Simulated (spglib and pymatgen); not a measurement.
Space group P6₃ (No. 173); a = b = 9.552 Å, c = 5.950 Å, α = β = 90.00°, γ = 120.00°

```csv
atom,site,symmetry,x,y,z
Er,6c,1,0.2504,0.3914,0.2559
Be,2b,3..,0.6667,0.3333,0.3375
Cr,2a,3..,0.0000,0.0000,0.4774
S,6c,1,0.2286,0.0830,0.2205
S,6c,1,0.5860,0.1032,0.4795
S,2b,3..,0.3333,0.6667,0.4855
```

The cell is strained by +2 % along [110]; perpendicular directions and fractional coordinates are kept.

### Question
What space group results, and how do the sites split?

### Answer
Monoclinic, point group 2 (order 2, from 6), Pearson symbol mP24. Geometry alone; nothing is said of energy. Sites in one of the equivalent settings:

Space group P2₁ (No. 4); a = 9.6000 Å, b = 5.9504 Å, c = 9.6000 Å, α = 90.00°, β = 119.01°, γ = 90.00°

```csv
atom,site,symmetry,x,y,z
Er,2a,1,0.8590,0.2441,0.2504
Er,2a,1,0.3914,0.2441,0.1410
Er,2a,1,0.2504,0.7441,0.3914
Be,2a,1,0.3333,0.1625,0.6667
Cr,2a,1,0.0000,0.0226,0.0000
S,2a,1,0.0830,0.2795,0.8544
S,2a,1,0.2286,0.7795,0.0830
S,2a,1,0.1456,0.2795,0.2286
S,2a,1,0.5860,0.5205,0.1032
S,2a,1,0.4828,0.0205,0.5860
S,2a,1,0.1032,0.0205,0.5172
S,2a,1,0.6667,0.0145,0.3333
```

The structure is the DFT-relaxed one (GGA, GGA+U or r2SCAN) of Materials Project entry mp-1192242. By spglib and pymatgen, symprec 0.01 Å.
